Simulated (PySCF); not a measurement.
Gas-phase reaction: 2 CH₃F + 4 CHCl₂ = 2 CHCl₂F + 2 Cl₂ + C₄H₈ (isobutene)

Energies from PySCF, thermal terms from the rigid-rotor harmonic-oscillator model, ideal gas at 1 bar. † marks an energy on the PBE0/def2-TZVP geometry and frequencies; other levels use their own. MP2 freezes the core. 6-31G* has spherical d functions here. Open shells (unrestricted): CHCl₂ (multiplicity 2); the rest are closed-shell singlets. B3LYP is the form with VWN-RPA correlation. CHCl₂: computed as isolated molecules; such fragments, hydroxides, amides, oligomers or adducts are transient or little studied in the gas. MP2 isn't extrapolated to the basis-set limit; its ΔH°(298 K) is -471.5 kJ in def2-SVP and -483.5 kJ in def2-TZVPP. The harmonic model lacks anharmonicity and excited electronic states, which grow with temperature; levels with a mode under 35 cm⁻¹ are left out. Internal rotation in C₄H₈ (isobutene) is treated as a harmonic vibration of one conformer, which makes the entropy rough.

ΔH° and ΔS° at 298 K: B3LYP/6-31G* -417 kJ, -245 J/K; BLYP/def2-TZVP† -410 kJ, -251 J/K; HF/6-31G* -218 kJ, -248 J/K; MP2/def2-SVP† -471 kJ, -251 J/K; MP2/def2-TZVPP† -484 kJ, -251 J/K; PBE/def2-SVP -444 kJ, -246 J/K.

Problem. With the heat capacities included, give log10 K (1 bar) at 500, 600, 800, 1000, 1800 K from B3LYP/6-31G*, BLYP/def2-TZVP†, HF/6-31G*, MP2/def2-SVP†, MP2/def2-TZVPP†, PBE/def2-SVP.

Solution. 
| T (K) | B3LYP/6-31G* | BLYP/def2-TZVP† | HF/6-31G* | MP2/def2-SVP† | MP2/def2-TZVPP† | PBE/def2-SVP |
|---|---|---|---|---|---|---|
| 500 | 30.8 | 29.7 | 9.8 | 36.1 | 37.4 | 33.5 |
| 600 | 23.5 | 22.6 | 6.0 | 27.9 | 29.0 | 25.8 |
| 800 | 14.5 | 13.7 | 1.3 | 17.7 | 18.5 | 16.2 |
| 1000 | 9.1 | 8.4 | -1.5 | 11.6 | 12.2 | 10.5 |
| 1800 | -0.3 | -0.8 | -6.3 | 0.9 | 1.3 | 0.5 |
